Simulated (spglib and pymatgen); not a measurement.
**Ce(Mo3Se4)2: a form to analyse**

```yaml
crystal:
  lattice:
    - [4.76198, 2.74933, 3.99880]
    - [-4.76198, 2.74933, 3.99880]
    - [0.00000, -5.49866, 3.99880]
  atoms:
    - { symbol: Ce, position: [0.00000, 0.00000, 0.00000] }
    - { symbol: Mo, position: [0.57695, 0.43975, 0.76444] }
    - { symbol: Mo, position: [0.42305, 0.56025, 0.23556] }
    - { symbol: Mo, position: [0.76444, 0.57695, 0.43975] }
    - { symbol: Mo, position: [0.23556, 0.42305, 0.56025] }
    - { symbol: Mo, position: [0.43975, 0.76444, 0.57695] }
    - { symbol: Mo, position: [0.56025, 0.23556, 0.42305] }
    - { symbol: Se, position: [0.37401, 0.12121, 0.75564] }
    - { symbol: Se, position: [0.62599, 0.87879, 0.24436] }
    - { symbol: Se, position: [0.75564, 0.37401, 0.12121] }
    - { symbol: Se, position: [0.24436, 0.62599, 0.87879] }
    - { symbol: Se, position: [0.12121, 0.75564, 0.37401] }
    - { symbol: Se, position: [0.87879, 0.24436, 0.62599] }
    - { symbol: Se, position: [0.23954, 0.23954, 0.23954] }
    - { symbol: Se, position: [0.76046, 0.76046, 0.76046] }
```

**Question.** Compute the reciprocal basis b1, b2, b3 (a_i·b_j = 2π δ_ij).

**Answer.** rows in 1/Å:
```
 0.6597   0.3809   0.5238
-0.6597   0.3809   0.5238
 0.0000  -0.7618   0.5238
```

Zone volume 0.7897 Å⁻³.

**Question.** How many irreducible k-points remain of a Γ-centred 7×7×7 mesh, with time reversal?

**Answer.** 60 of 343.

**Question.** Give a standard band path and its points in this reciprocal basis.

**Answer.** Several could match; the one computed here: the path of Hinuma et al. (seekpath, lattice type hR1): Γ–T, T–H_2, H_0–L, L–Γ, Γ–S_0, S_2–F, F–Γ.

```csv
point,k1,k2,k3
Γ,0.0000,0.0000,0.0000
T,0.5000,0.5000,0.5000
H_2,0.5182,0.4818,0.5000
H_0,0.5000,-0.4818,0.4818
L,0.5000,0.0000,0.0000
S_0,0.4909,-0.4909,0.0000
S_2,0.5091,0.0000,0.4909
F,0.5000,0.0000,0.5000
```

The structure is the DFT-relaxed one (GGA, GGA+U or r2SCAN) of Materials Project entry mp-675769. Worked out with spglib and pymatgen to 0.01 Å.
